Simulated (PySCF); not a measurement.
Gas-phase reaction: 4 SiH2F + 2 SiHCl3 = Si2H6 + 4 SiHF + 3 Cl2

Energies from PySCF, thermal terms from the rigid-rotor harmonic-oscillator model, ideal gas at 1 bar. † marks an energy on the PBE0/def2-TZVP geometry and frequencies; other levels use their own. MP2 and CCSD(T) freeze the core. 6-31G* has spherical d functions here. Open shells (unrestricted): SiH2F (multiplicity 2); the rest are closed-shell singlets. SiH2F, SiHF: computed as isolated molecules; such fragments, hydroxides, amides, oligomers or adducts are transient or little studied in the gas. MP2 isn't extrapolated to the basis-set limit; its ΔH°(298 K) is 1281.0 kJ in def2-SVP and 1288.9 kJ in def2-TZVPP. CCSD(T) isn't extrapolated to the basis-set limit; its ΔH°(298 K) is 1144.3 kJ in def2-SVP and 1159.1 kJ in def2-TZVPP. The harmonic model lacks anharmonicity and excited electronic states, which grow with temperature; levels with a mode under 35 cm⁻¹ are left out. Internal rotation in Si2H6 is treated as a harmonic vibration of one conformer, which makes the entropy rough.

ΔH° and ΔS° at 298 K: CCSD(T)/def2-SVP† 1144 kJ, 270 J/K; CCSD(T)/def2-TZVPP† 1159 kJ, 270 J/K; HF/6-31G* 1322 kJ, 274 J/K; HF/def2-TZVP† 1358 kJ, 270 J/K; MP2/def2-TZVPP† 1289 kJ, 270 J/K; PBE0/def2-SVP† 1226 kJ, 270 J/K.

With the heat capacities included, give log10 K (1 bar) at 600, 1000, 1200, 1600, 2000 K from CCSD(T)/def2-SVP†, CCSD(T)/def2-TZVPP†, HF/6-31G*, HF/def2-TZVP†, MP2/def2-TZVPP†, PBE0/def2-SVP†.


| T (K) | CCSD(T)/def2-SVP† | CCSD(T)/def2-TZVPP† | HF/6-31G* | HF/def2-TZVP† | MP2/def2-TZVPP† | PBE0/def2-SVP† |
|---|---|---|---|---|---|---|
| 600 | -85.5 | -86.8 | -100.8 | -104.1 | -98.1 | -92.6 |
| 1000 | -45.8 | -46.5 | -54.8 | -56.9 | -53.3 | -50.0 |
| 1200 | -35.9 | -36.5 | -43.4 | -45.2 | -42.2 | -39.4 |
| 1600 | -23.6 | -24.0 | -29.1 | -30.5 | -28.3 | -26.2 |
| 2000 | -16.2 | -16.6 | -20.6 | -21.8 | -20.0 | -18.3 |
